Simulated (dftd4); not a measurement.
CCl₂F₂, charge -1, doublet, at the geometry of the source list (a state made from the parent by changing its charge; the spin is typed, not shown lowest); dftd4 with D4 for b3lyp.

Input for dftd4:
```
$ dftd4 mol.xyz --func b3lyp --charge -1 --json dftd4.json --noedisp --grad

# file mol.xyz
5

F     -0.06370000    -0.92590000    -1.02210000
C     -0.00730000    -0.08000000     0.00410000
F     -0.09460000    -0.81350000     1.11140000
Cl    -1.37300000     1.04080000    -0.07470000
Cl     1.53870000     0.77860000    -0.01870000
```

### Question
Write the output that dftd4 gives for this input, abridged.

### Answer

```
                    ____  _____ _____     ____  _  _
      -------------|  _ \|  ___|_   _|---|  _ \| || |------------
     |             | | | | |_    | | ___ | | | | || |_           |
     |             | |_| |  _|   | ||___|| |_| |__   _|          |
     |             |____/|_|     |_|     |____/   |_|            |
     |             ===================================           |
     |            E. Caldeweyher, S. Ehlert & S. Grimme          |
     |          Mulliken Center for Theoretical Chemistry        |
     |                    University of Bonn                     |
      -----------------------------------------------------------

Rational (Becke-Johnson) damping: b3lyp-D4-ATM
---------------------
  s6         1.0000
  s8         2.0293
  s9         1.0000
  a1         0.4087
  a2         4.5381
 alp        16.0000
--------------------

Dispersion energy:      -8.5701039132062E-03 Eh

Gradient norm:           7.1822004550703E-04 Eh/a0
--------------------------------------------------
     #    Z           dE/dx      dE/dy      dE/dz
--------------------------------------------------
     1    9 F    -1.253E-05 -1.599E-04 -9.746E-05
     2    6 C     1.268E-06  1.365E-05 -7.027E-07
     3    9 F    -1.558E-05 -1.488E-04  1.133E-04
     4   17 Cl   -4.326E-04  1.877E-04 -1.615E-05
     5   17 Cl    4.594E-04  1.074E-04  1.007E-06
--------------------------------------------------

Virial:
--------------------------------------------------
      component           x          y          z
--------------------------------------------------
          x       2.463E-03 -1.292E-04  3.632E-05
          y      -1.292E-04  1.034E-03 -3.384E-05
          z       3.632E-05 -3.384E-05  4.285E-04
--------------------------------------------------

[Info] Dispersion results written to 'dftd4.txt'
[Info] JSON dump of results written to 'dftd4.json'
```
